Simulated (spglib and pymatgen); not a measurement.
PrMn7O12: monoclinic, a = 10.7010 Å, b = 7.5526 Å, c = 7.5761 Å, α = 90.00°, β = 134.70°, γ = 90.00°.

Q: Give the spacings of the planes (-1 3 -2) and (203) and the angle between them.

A: d(-1 3 -2) = 1.619 Å, d(203) = 1.307 Å, angle between normals 139.9°; both lie in the zone [9 -1 -6].

Q: Give the spacings of the planes (2 1 -2) and (213) and the angle between them.

A: d(2 1 -2) = 3.386 Å, d(213) = 1.288 Å, angle between normals 112.0°; both lie in the zone [1 -2 0].

Q: Compute d for (-2 3 3) and (320) and their interplanar angle.

A: d(-2 3 3) = 1.738 Å, d(320) = 2.105 Å, angle between normals 55.2°; both lie in the zone [-6 9 -13].

Structure: Materials Project mp-1188985, relaxed with DFT. (spglib and pymatgen; tolerance 0.01 Å.)
